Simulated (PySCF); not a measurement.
Gas-phase reaction: SnH2 + 2 SnCl3 = 2 SnCl2 + SnH2Cl2

Energies from PySCF (xtb for GFN2), thermal terms from the rigid-rotor harmonic-oscillator model, ideal gas at 1 bar. † marks an energy on the PBE0/def2-TZVP geometry and frequencies; other levels use their own. Open shells (unrestricted): SnCl3 (multiplicity 2); the rest are closed-shell singlets. GFN2 has no spin-polarisation term. Sn: scalar-relativistic def2 core potential, no spin-orbit coupling. SnH2, SnCl3, SnH2Cl2: computed as isolated molecules; such fragments, hydroxides, amides, oligomers or adducts are transient or little studied in the gas.

PBE/def2-TZVP† gives ΔH°(298 K) = -289 kJ.

Task: What do PBE0/def2-TZVP, GFN2-xTB, BLYP/def2-TZVP† give?

Result: PBE0/def2-TZVP: -292 kJ; GFN2-xTB: -228 kJ; BLYP/def2-TZVP†: -293 kJ. For scale, ΔH°(298 K) is -289 kJ at this level, -299 kJ at ωB97M-V/def2-TZVP†, and runs from -326 to -228 kJ over the 17 levels computed.
